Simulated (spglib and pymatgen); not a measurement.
# Mn$_{7}$BiO$_{12}$: a form to analyse

Space group C2/m (No. 12); a = 10.7004 Å, b = 7.5579 Å, c = 7.5888 Å, α = γ = 90.00°, β = 134.79°

```
atom  site  symmetry       x       y       z
----  ----  --------  ------  ------  ------
Mn      2d       2/m  0.0000  0.5000  0.5000
Mn      2c       2/m  0.5000  0.5000  0.5000
Mn      2b       2/m  0.0000  0.5000  0.0000
Mn      4e        -1  0.2500  0.2500  0.0000
Mn      4f        -1  0.2500  0.2500  0.5000
Bi      2a       2/m  0.0000  0.0000  0.0000
O       8j         1  0.0053  0.1754  0.3143
O       4i         m  0.3026  0.0000  0.1335
O       4i         m  0.3145  0.0000  0.4958
O       8j         1  0.1744  0.3080  0.1663
```

**Question.** Which reflections appear in the electron diffraction pattern down [210]?

**Answer.** one of each Friedel pair, out to 0.79 1/Å (kinematic intensities, thin crystal, no double diffraction; above 0.5 % of the strongest):

| hkl | g (1/Å) | d (Å) | I (%) |
|---|---|---|---|
| 001 | 0.186 | 5.386 | 2.5 |
| 002 | 0.371 | 2.693 | 100 |
| 2 -4 -1 | 0.561 | 1.782 | 1.1 |
| 2 -4 1 | 0.673 | 1.486 | 1.7 |
| 2 -4 -3 | 0.673 | 1.486 | 1.4 |
| 004 | 0.743 | 1.347 | 29 |
| 2 -4 2 | 0.791 | 1.265 | 0.8 |
| 2 -4 -4 | 0.791 | 1.264 | 0.7 |

The structure is the DFT-relaxed one (GGA, GGA+U or r2SCAN) of Materials Project entry mp-1189861. By spglib and pymatgen, symprec 0.01 Å.
